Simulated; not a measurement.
# A defect in a wire: armchair germanene nanoribbon (N = 4, F edges), Si in place of one Ge

Aim: how much does this defect scatter, and at which energies?

Calculated with an electronic-structure code; DFT PBE, plane waves, PAW; relaxation of a wire's period, in the first sound run; inputs show where later runs differ.

## 1. Starting point

The cell holds 12 atoms: 8 Ge and 4 F. Cell: a = 16.197 Å, b = 7.670 Å, c = 7.080 Å, α = 90.0°, β = 90.0°, γ = 90.0°. Vacuum lies along a and b. The structure's axis is c.

## 2. Relaxing the period

Band widths follow the bond lengths, so the wire is relaxed first. The atoms and the third cell vector are free; the box across stays fixed as vacuum. A Fermi-Dirac smearing is set since the result may be a metal. The pressure printed is a third of the stress's trace over the whole box, vacuum included; only the stress along the axis is relaxed.

Input file input.yaml:

```yaml
crystal:
  lattice:
    - [16.197, 0.0, 0.0]
    - [0.0, 7.67, 0.0]
    - [0.0, 0.0, 7.08]
  atoms:
    - { symbol: Ge, position: [0.310728219, 0.543676662, 0.0] }
    - { symbol: Ge, position: [0.563098405, 0.543676662, 0.0] }
    - { symbol: Ge, position: [0.310728219, 0.456323338, 0.333333333] }
    - { symbol: Ge, position: [0.563098405, 0.456323338, 0.333333333] }
    - { symbol: F, position: [0.783922318, 0.543676662, 0.375] }
    - { symbol: F, position: [0.216089399, 0.456323338, 0.458333333] }
    - { symbol: Ge, position: [0.436913312, 0.543676662, 0.5] }
    - { symbol: Ge, position: [0.689283498, 0.543676662, 0.5] }
    - { symbol: Ge, position: [0.436913312, 0.456323338, 0.833333333] }
    - { symbol: Ge, position: [0.689283498, 0.456323338, 0.833333333] }
    - { symbol: F, position: [0.216089399, 0.543676662, 0.875] }
    - { symbol: F, position: [0.783922318, 0.456323338, 0.958333333] }
kpoints:
  mp_grid: { grid: [1, 1, 12] }
scf:
  occupations: { method: fermi_dirac, width: 0.05 }
hamiltonian:
  xc: pbe
relax:
  cell: { fix: [a, b, alpha, beta, gamma] }
  max_steps: 60
```

Launch:

```sh
$ dft run input.yaml --threads 4 --pin off --max-ram 16384MiB --backend cpu --events-out ev --progress --plain --runs-dir out
```

Numbers of over 12 decimals in the logs are rounded to 6 here.

The log of the run:

```text
Engine: dft, aarch64-unknown-linux-gnu
Pseudopotentials: kind: paw
Pseudopotential: Ge, paw, valence charge 14, recommended cutoff 420 eV (normal), Ge.paw
Pseudopotential: F, paw, valence charge 7, recommended cutoff 420 eV (normal), F.paw
Functional definition: PBE
  parameter kappa = 0.804
  parameter beta = 0.066725
  exchange = pbe_x(kappa = kappa, mu = beta*pi^2/3)
  correlation = pbe_c(beta = beta)
Crystal: 12 atoms, lattice volume = 879.555 Å³
Basis set: ecut = 420 eV, 17209 PW (Γ), exchange–correlation on 240×108×96 points (8 copies of the dense FFT grid, shifted against one another)
Bands: 84, of which v1, the nominal top of the filled ones, is band 70 counted from 1 (69 counted from 0)
Symmetry: 4 space group operations
Space group: P2/c (ITA 13), of the structure as read, at distance tolerance 9.6e-5 Å
k-points: 7 of 12
Non-local potential: Ge, projectors of the file, l = 0: 2, l = 1: 2, l = 2: 3, l = 3: 1
Non-local potential: F, projectors of the file, l = 0: 2, l = 1: 2, l = 2: 1
PAW form: soft (Blöchl's): semilocal exchange-correlation on the pseudo side does not see the compensation charge
PAW one-centre angular grid: Ge, 590 points (default); XC on 64 Gauss nodes
PAW one-centre angular grid: F, 110 points (default); XC on 64 Gauss nodes
Initial density: superposition of atomic densities (neutral atoms: chi_scale 0, normalization atom), corrected by the library's trained network
Initial wavefunctions: pseudopotential atomic-orbital guess
Functional: x = pbe(κ = 0.804, μ = 0.219515), c = pbe(β = 0.066725)
SCF iter   1: F=—  HF=-37588.415366 eV  |F-HF|=—  |Δ(HF+E_count)|=         —  Δρ=2.71e-3  dr2=1.08e-1  ethr=1.77e-3  ⟨swp⟩=6.9  Hψ=2257  notcnv=0  defer=4
preconditioner: auto → Resta (q_TF=auto, 2.008 Å⁻¹)  ε∞=2.3  [insulator: Δε(μ)=0.478 eV  Ē_g=7.885 eV  σ=0.050 eV  W_gap=0.98  n_scr=126 (ndim 8)  ℏωp=9.0 eV  f_vac=0.650  D(μ)=0.12/eV (n_scr^D=0)  ε∞_Penn≈2.3  vacuum switching on, ρ_ref=4.5e-3 e/Å³]
SCF iter   2: F=—  HF=-37588.400007 eV  |F-HF|=—  |Δ(HF+E_count)|=   1.54e-2  Δρ=1.26e-3  dr2=2.01e-2  ethr=7.71e-5  ⟨swp⟩=3.6  Hψ=1132  notcnv=0  defer=36
SCF iter   3: F=—  HF=-37588.403470 eV  |F-HF|=—  |Δ(HF+E_count)|=   3.46e-3  Δρ=8.05e-4  dr2=1.18e-2  ethr=1.43e-5  ⟨swp⟩=2.1  Hψ=775  notcnv=0  defer=36
SCF iter   4: F=—  HF=-37588.403228 eV  |F-HF|=—  |Δ(HF+E_count)|=   2.42e-4  Δρ=2.38e-4  dr2=4.98e-4  ethr=8.43e-6  ⟨swp⟩=2.0  Hψ=699  notcnv=0  defer=36
SCF iter   5: F=—  HF=-37588.403831 eV  |F-HF|=—  |Δ(HF+E_count)|=   6.02e-4  Δρ=1.52e-4  dr2=1.65e-4  ethr=3.56e-7  ⟨swp⟩=2.0  Hψ=763  notcnv=0  defer=36
SCF iter   6: F=—  HF=-37588.403813 eV  |F-HF|=—  |Δ(HF+E_count)|=   1.78e-5  Δρ=3.19e-5  dr2=8.09e-6  ethr=1.18e-7  ⟨swp⟩=2.0  Hψ=762  notcnv=0  defer=36
SCF iter   7: F=—  HF=-37588.403929 eV  |F-HF|=—  |Δ(HF+E_count)|=   1.16e-4  Δρ=8.86e-6  dr2=6.95e-7  ethr=5.78e-9  ⟨swp⟩=3.0  Hψ=1076  notcnv=0  defer=36
SCF iter   8: F=-37588.403931 eV  HF=-37588.403931 eV  |F-HF|=2.92e-7  |Δ(HF+E_count)|=   1.81e-6  Δρ=2.63e-6  dr2=5.58e-8  ethr=7.14e-11  ⟨swp⟩=5.0  Hψ=2057  notcnv=0
SCF 1 converged in 8 iterations: F = -37588.403931 eV  dr2 = 5.58e-8
  greatest PAW one-centre occupation: 0.999 electrons in one spin orbital (limit 2), on the Ge atom at site 7 (counted from 0), in its partial waves of l = 2
relax step   1: F+E_penalty+E_count = -37588.40393083 eV  Δ(F+E_penalty+E_count) = +0.000e0 eV  max|allowed force component| = 1.089e0 eV/Å  Δτ_max = 0.0000 Å  P = -0.090 GPa  Ω = 879.555 Å³  fix = [a, b, alpha, beta, gamma]  reactions: a -0.718, b +0.538 GPa; alpha -0.123 GPa/rad  (8 SCF iters, dr2 threshold 1.00e-7 eV, accepted)
Crystal: 12 atoms, lattice volume = 875.175 Å³
Basis set: ecut = 420 eV, 17097 PW (Γ), exchange–correlation on 240×108×96 points (8 copies of the dense FFT grid, shifted against one another)
Initial density: handed on by an earlier stage of this run
Initial wavefunctions: those handed on with the density
iter 1 solved again at ethr=2.98e-4 eV; its pass at ethr=3.10e-3 eV (dr2=4.17e-1 eV) is discarded
SCF iter   1: F=—  HF=-37589.092566 eV  |F-HF|=—  |Δ(HF+E_count)|=         —  Δρ=8.73e-3  dr2=4.30e-1  ethr=2.98e-4  ⟨swp⟩=2.7  Hψ=2663  notcnv=0
preconditioner: auto → Resta (q_TF=auto, 2.010 Å⁻¹)  ε∞=1.5  [insulator: Δε(μ)=0.823 eV  Ē_g=20.149 eV  σ=0.050 eV  W_gap=1.00  n_scr=130 (ndim 8)  ℏωp=14.9 eV  f_vac=0.646  D(μ)=0.00/eV (n_scr^D=0)  ε∞_Penn≈1.5  vacuum switching on, ρ_ref=2.9e-2 e/Å³]
SCF iter   2: F=—  HF=-37589.012155 eV  |F-HF|=—  |Δ(HF+E_count)|=   8.04e-2  Δρ=5.13e-3  dr2=1.37e-1  ethr=2.98e-4  ⟨swp⟩=3.6  Hψ=953  notcnv=0
SCF iter   3: F=—  HF=-37589.010214 eV  |F-HF|=—  |Δ(HF+E_count)|=   1.94e-3  Δρ=3.24e-3  dr2=9.47e-2  ethr=9.76e-5  ⟨swp⟩=3.0  Hψ=999  notcnv=0  defer=36
SCF iter   4: F=—  HF=-37588.995018 eV  |F-HF|=—  |Δ(HF+E_count)|=   1.52e-2  Δρ=6.46e-4  dr2=8.13e-3  ethr=6.76e-5  ⟨swp⟩=3.0  Hψ=769  notcnv=0  defer=36
SCF iter   5: F=—  HF=-37588.994011 eV  |F-HF|=—  |Δ(HF+E_count)|=   1.01e-3  Δρ=3.24e-4  dr2=4.68e-4  ethr=5.80e-6  ⟨swp⟩=1.4  Hψ=684  notcnv=0  defer=36
SCF iter   6: F=—  HF=-37588.994228 eV  |F-HF|=—  |Δ(HF+E_count)|=   2.17e-4  Δρ=6.35e-5  dr2=2.08e-5  ethr=3.34e-7  ⟨swp⟩=2.0  Hψ=725  notcnv=0  defer=36
SCF iter   7: F=—  HF=-37588.994245 eV  |F-HF|=—  |Δ(HF+E_count)|=   1.72e-5  Δρ=1.97e-5  dr2=1.92e-6  ethr=1.49e-8  ⟨swp⟩=2.0  Hψ=902  notcnv=0  defer=36
SCF iter   8: F=-37588.994244 eV  HF=-37588.994244 eV  |F-HF|=1.27e-7  |Δ(HF+E_count)|=   1.68e-6  Δρ=5.84e-6  dr2=1.82e-7  ethr=8.57e-10  ⟨swp⟩=4.0  Hψ=1871  notcnv=0
SCF 2 converged in 8 iterations: F = -37588.994244 eV  dr2 = 1.82e-7
  greatest PAW one-centre occupation: 0.999 electrons in one spin orbital (limit 2), on the Ge atom at site 9 (counted from 0), in its partial waves of l = 2
relax step   2: F+E_penalty+E_count = -37588.99424365 eV  Δ(F+E_penalty+E_count) = -5.903e-1 eV  max|allowed force component| = 5.226e-1 eV/Å  Δτ_max = 0.1948 Å  P = -0.333 GPa  Ω = 875.175 Å³  energy of the carried Pulay correction = +1.714e-3 eV  fix = [a, b, alpha, beta, gamma]  reactions: a -1.028, b +0.169 GPa; alpha -0.007 GPa/rad  (8 SCF iters, dr2 threshold 1.20e-6 eV, accepted)
Crystal: 12 atoms, lattice volume = 878.217 Å³
Basis set: ecut = 420 eV, 17153 PW (Γ), exchange–correlation on 240×108×96 points (8 copies of the dense FFT grid, shifted against one another)
iter 1 solved again at ethr=6.92e-5 eV; its pass at ethr=3.10e-3 eV (dr2=9.69e-2 eV) is discarded
SCF iter   1: F=—  HF=-37589.068009 eV  |F-HF|=—  |Δ(HF+E_count)|=         —  Δρ=5.94e-3  dr2=9.80e-2  ethr=6.92e-5  ⟨swp⟩=2.4  Hψ=2303  notcnv=0
[...]
relax step   6: F+E_penalty+E_count = -37589.08202574 eV  Δ(F+E_penalty+E_count) = -5.247e-3 eV  max|allowed force component| = 3.595e-2 eV/Å  Δτ_max = 0.0689 Å  P = +0.112 GPa  Ω = 885.425 Å³  energy of the carried Pulay correction = -2.284e-3 eV  fix = [a, b, alpha, beta, gamma]  reactions: a +0.076, b +0.214 GPa; alpha -0.011 GPa/rad  (7 SCF iters, dr2 threshold 1.81e-7 eV, accepted)
relax step   7: F+E_penalty+E_count = -37589.08545418 eV  Δ(F+E_penalty+E_count) = -3.428e-3 eV  max|allowed force component| = 6.767e-2 eV/Å  Δτ_max = 0.0910 Å  P = +0.057 GPa  Ω = 888.116 Å³  energy of the carried Pulay correction = -3.325e-3 eV  fix = [a, b, alpha, beta, gamma]  reactions: a -0.010, b +0.221 GPa; alpha -0.009 GPa/rad  (8 SCF iters, dr2 threshold 8.08e-8 eV, accepted)
relax step   8: F+E_penalty+E_count = -37589.08789187 eV  Δ(F+E_penalty+E_count) = -2.438e-3 eV  max|allowed force component| = 6.242e-2 eV/Å  Δτ_max = 0.0390 Å  P = +0.062 GPa  Ω = 885.817 Å³  energy of the carried Pulay correction = -2.436e-3 eV  fix = [a, b, alpha, beta, gamma]  reactions: a -0.033, b +0.248 GPa; alpha -0.013 GPa/rad  (7 SCF iters, dr2 threshold 2.86e-7 eV, accepted)
relax step   9: F+E_penalty+E_count = -37589.09091811 eV  Δ(F+E_penalty+E_count) = -3.026e-3 eV  max|allowed force component| = 2.587e-2 eV/Å  Δτ_max = 0.0202 Å  P = +0.100 GPa  Ω = 883.089 Å³  energy of the carried Pulay correction = -1.377e-3 eV  fix = [a, b, alpha, beta, gamma]  reactions: a +0.027, b +0.227 GPa; alpha -0.014 GPa/rad  (6 SCF iters, dr2 threshold 2.44e-7 eV, accepted)
relax step  10: F+E_penalty+E_count = -37589.09140364 eV  Δ(F+E_penalty+E_count) = -4.855e-4 eV  max|allowed force component| = 3.309e-2 eV/Å  Δτ_max = 0.0261 Å  P = +0.094 GPa  Ω = 883.137 Å³  energy of the carried Pulay correction = -1.395e-3 eV  fix = [a, b, alpha, beta, gamma]  reactions: a +0.034, b +0.242 GPa; alpha -0.020 GPa/rad  (7 SCF iters, dr2 threshold 4.18e-8 eV, accepted)
relax step  11: F+E_penalty+E_count = -37589.09158279 eV  Δ(F+E_penalty+E_count) = -1.792e-4 eV  max|allowed force component| = 1.955e-2 eV/Å  Δτ_max = 0.0302 Å  P = +0.066 GPa  Ω = 883.622 Å³  energy of the carried Pulay correction = -1.584e-3 eV  fix = [a, b, alpha, beta, gamma]  reactions: a -0.009, b +0.235 GPa; alpha -0.011 GPa/rad  (7 SCF iters, dr2 threshold 6.84e-8 eV, accepted)
relax step  12: F+E_penalty+E_count = -37589.09193111 eV  Δ(F+E_penalty+E_count) = -3.483e-4 eV  max|allowed force component| = 6.138e-3 eV/Å  Δτ_max = 0.0086 Å  P = +0.079 GPa  Ω = 883.132 Å³  energy of the carried Pulay correction = -1.394e-3 eV  fix = [a, b, alpha, beta, gamma]  reactions: a +0.001, b +0.238 GPa; alpha -0.013 GPa/rad  (7 SCF iters, dr2 threshold 2.39e-8 eV, accepted)
Initial wavefunctions: pseudopotential atomic-orbital guess (no wavefunctions were taken with the density)
iter 1 solved again at ethr=9.04e-8 eV; its pass at ethr=3.10e-3 eV (dr2=1.26e-4 eV) is discarded
SCF iter   1: F=—  HF=-37589.077191 eV  |F-HF|=—  |Δ(HF+E_count)|=         —  Δρ=1.49e-4  dr2=4.88e-6  ethr=9.04e-8  ⟨swp⟩=4.0  Hψ=4155  notcnv=0
SCF iter   2: F=—  HF=-37589.087908 eV  |F-HF|=—  |Δ(HF+E_count)|=   1.07e-2  Δρ=7.50e-5  dr2=1.78e-6  ethr=3.49e-9  ⟨swp⟩=3.0  Hψ=894  notcnv=0
SCF iter   3: F=—  HF=-37589.092208 eV  |F-HF|=—  |Δ(HF+E_count)|=   4.30e-3  Δρ=3.07e-5  dr2=1.09e-6  ethr=1.27e-9  ⟨swp⟩=2.1  Hψ=801  notcnv=0
SCF iter   4: F=—  HF=-37589.093377 eV  |F-HF|=—  |Δ(HF+E_count)|=   1.17e-3  Δρ=4.18e-6  dr2=1.39e-7  ethr=7.76e-10  ⟨swp⟩=2.1  Hψ=773  notcnv=0
SCF iter   5: F=—  HF=-37589.093414 eV  |F-HF|=—  |Δ(HF+E_count)|=   3.78e-5  Δρ=1.39e-6  dr2=1.72e-8  ethr=9.94e-11  ⟨swp⟩=2.0  Hψ=747  notcnv=0
SCF iter   6: F=—  HF=-37589.093421 eV  |F-HF|=—  |Δ(HF+E_count)|=   6.44e-6  Δρ=4.48e-7  dr2=1.03e-9  ethr=1.23e-11  ⟨swp⟩=2.0  Hψ=772  notcnv=0
SCF iter   7: F=-37589.093422 eV  HF=-37589.093422 eV  |F-HF|=5.87e-8  |Δ(HF+E_count)|=   7.61e-7  Δρ=1.11e-7  dr2=1.10e-10  ethr=1.00e-12  ⟨swp⟩=3.0  Hψ=2517  notcnv=0
SCF 13 converged in 7 iterations: F = -37589.093422 eV  dr2 = 1.10e-10
relax step  13: F+E_penalty+E_count = -37589.09342164 eV  Δ(F+E_penalty+E_count) = -1.491e-3 eV  max|allowed force component| = 6.134e-3 eV/Å  Δτ_max = 0.0000 Å  P = +0.082 GPa  Ω = 883.132 Å³  fix = [a, b, alpha, beta, gamma]  reactions: a -0.004, b +0.245 GPa; alpha -0.012 GPa/rad  stress off target by 4.14e-3 GPa on what of the cell is left free  SCF on the basis re-selected at this cell (its energy is not comparable with the rows above)  (7 SCF iters)
basis re-selected at this cell: Δ(F+E_penalty+E_count) = -1.491e-3 eV, ΔP = +0.003 GPa vs the last step (what re-selecting the basis moved, of the pressure what is left beyond the Pulay correction that the steps carried, after the strain that the cell walked since its last selection, with what the two solves' SCF thresholds leave and, on support functions, any second-order correction that the steps lacked; it is no m [...]
SCF converged after 7 iterations
Free energy (F): -37589.093422 eV
Harris-Foulkes:  -37589.093422 eV  (|F-HF|=5.87e-8)
Internal energy: -37589.093344 eV  (E = F + TS)
E sigma→0 (E₀):  -37589.093383 eV
Entropy (-TS):   -0.000078 eV (-0.006 meV/atom)
Fermi energy:    -2.188968 eV
--- Per-component energies (eV) ---
  E_band       = -2706.381934
  E_kinetic    = 1698.465685
  E_local      = -51133.700688  (includes V_loc(G=0)·N_el)
  E_nonlocal   = 3629.702457
  E_hartree    = 23375.046144
  E_xc         = -913.206207
  E_vxc        = -910.617917  (∫ρ·V_xc dr)
  E_paw        = -16946.088951  (= ΣΔE_a)
  E_vpaw       = -2740.335777  (= ΣTr[D̂ρ^β])
  E_aug_tail   = 0.010596  (compensation charges beyond the density's cutoff)
  E_ewald      = 2700.677619
  E_smearing   = -0.000078  (= −TS)
  E_closure    = -0.000000  (closes the sum)
  Σ components = -37589.093422   (vs F -37589.093422, Δ=0.00e0)
--- Forces (eV/Å), atoms counted from 1 ---
  atom   1  Ge    -0.00063590    -0.00249581     0.00613373
  atom   2  Ge     0.00072284     0.00192404     0.00048347
  atom   3  Ge    -0.00063590     0.00249581    -0.00613373
  atom   4  Ge     0.00072284    -0.00192404    -0.00048347
  atom   5  F     -0.00223913     0.00014288    -0.00203855
  atom   6  F      0.00223913    -0.00014288     0.00203855
  atom   7  Ge    -0.00072284     0.00192404     0.00048347
  atom   8  Ge     0.00063590    -0.00249581     0.00613373
  atom   9  Ge    -0.00072284    -0.00192404    -0.00048347
  atom  10  Ge     0.00063590     0.00249581    -0.00613373
  atom  11  F      0.00223913     0.00014288    -0.00203855
  atom  12  F     -0.00223913    -0.00014288     0.00203855
  max |Σ_I F_I| component: 8.67e-19 eV/Å
--- Stress (GPa, compression-positive) ---
       -0.004058       0.000000       0.000000
        0.000000       0.244691       0.012420
        0.000000       0.012420       0.004140
  P = ⅓ Tr σ = 0.0816 GPa (0.816 kbar)
--- Relaxed structure (12 steps of the walk, 11 accepted, 1 SCFs on fresh bases) ---
  F+E_penalty+E_count = -37589.09342164 eV   max|allowed force component| = 6.134e-3 eV/Å   (the final SCF, on the basis selected at the relaxed cell)
  cell:  # Å, volume = 883.1324 Å³
    - [16.197, 0.0, 0.0]
    - [0.0, 7.67, 0]
    - [0.0, 0, 7.108793]
  atoms:
    - { symbol: Ge, position: [0.320635, 0.580277, 0.014153] }
    - { symbol: Ge, position: [0.562154, 0.541929, 0.000556244] }
    - { symbol: Ge, position: [0.320635, 0.419723, 0.319180] }
    - { symbol: Ge, position: [0.562154, 0.458071, 0.332777] }
    - { symbol: F, position: [0.771757, 0.560204, 0.383162] }
    - { symbol: F, position: [0.228254, 0.439796, 0.450172] }
    - { symbol: Ge, position: [0.437858, 0.541929, 0.500556] }
    - { symbol: Ge, position: [0.679377, 0.580277, 0.514153] }
    - { symbol: Ge, position: [0.437858, 0.458071, 0.832777] }
    - { symbol: Ge, position: [0.679377, 0.419723, 0.819180] }
    - { symbol: F, position: [0.228254, 0.560204, 0.883162] }
    - { symbol: F, position: [0.771757, 0.439796, 0.950172] }
```

The job ended after 95 s (4 threads of Arm Neoverse V2, shared host; peak memory 1.9 GiB; 6.2 min of CPU time).

Relaxation path:

| step | energy less that of the first step (eV) | largest force component (eV/Å) | pressure (GPa) | volume (Å³) |
| --- | --- | --- | --- | --- |
| 1 | 0.0000 | 1.0890 | -0.09 | 879.56 |
| 2 | -0.5903 | 0.5226 | -0.33 | 875.17 |
| 3 | -0.6453 | 0.1320 | -0.05 | 878.22 |
| 4 | -0.5918 | 0.2617 | 0.29 | 886.61 |
| 5 | -0.6728 | 0.0538 | 0.15 | 882.86 |
| 6 | -0.6781 | 0.0359 | 0.11 | 885.43 |
| 7 | -0.6815 | 0.0677 | 0.06 | 888.12 |
| 8 | -0.6840 | 0.0624 | 0.06 | 885.82 |
| 9 | -0.6870 | 0.0259 | 0.10 | 883.09 |
| 10 | -0.6875 | 0.0331 | 0.09 | 883.14 |
| 11 | -0.6877 | 0.0196 | 0.07 | 883.62 |
| 12 | -0.6880 | 0.0061 | 0.08 | 883.13 |
| 13* | -0.6895 | 0.0061 | 0.08 | 883.13 |

Relaxation steps marked * repeat the geometry before them on a plane-wave basis chosen anew for their cell, so energy and pressure can jump there. Relaxation step 4 was tried and not accepted.

The run keeps the 4 symmetry operations that it works with, so distortions that break them were not tested.

| cell as run | before | after | change |
| --- | --- | --- | --- |
| c (Å) | 7.080 | 7.109 | +0.4 % |

The atoms that moved most (Å, along periodic axes as changes of fractional coordinates times the final cell, across vacuum about the mean position):

| atom | dx | dy | dz | length |
| --- | --- | --- | --- | --- |
| Ge10 | -0.160 | -0.281 | -0.101 | 0.339 |
| Ge8 | -0.160 | 0.281 | 0.101 | 0.339 |
| Ge1 | 0.160 | 0.281 | 0.101 | 0.339 |
| Ge3 | 0.160 | -0.281 | -0.101 | 0.339 |
| F11 | 0.197 | 0.127 | 0.058 | 0.241 |
| F5 | -0.197 | 0.127 | 0.058 | 0.241 |
| F6 | 0.197 | -0.127 | -0.058 | 0.241 |
| F12 | -0.197 | -0.127 | -0.058 | 0.241 |

Numbers from this step:

- cell length along the wire: 7.109 Å

The cell's length comes to 7.109 Å with spin left out.

(Continued in part 2 of 4.)

[Logs are printed without paths, hosts, clocks, repeated set-up lines and the standing remarks that a program may print on its own settings, such as how far it seeks lower states.]

[Hosts, paths, dates, database ids (printed as entryN), source tags and the programs' standing remarks are cut or masked in the printed files.]
